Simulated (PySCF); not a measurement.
Gas-phase reaction: H2S → S + 2 H

Computed with PySCF and rigid-rotor harmonic-oscillator thermochemistry at 1 bar. The comparison is the NASA 1993 polynomial table, which mixes measured and estimated data. † marks an energy on the PBE0/def2-TZVP geometry and frequencies. MP2 freezes the core. Open shells (unrestricted): S (multiplicity 3), H (multiplicity 2); the rest are closed-shell singlets. Spin-orbit splitting is ignored; it lowers the true energy and changes the entropy of S. MP2 isn't extrapolated to the basis-set limit.

PBE/def2-TZVP† gives ΔH°(298 K) = 727.8 kJ.

Task: What does MP2/def2-TZVPP† give, and where does the table lie?

Result: MP2/def2-TZVPP†: 705.5 kJ. Table: 733.5 kJ.
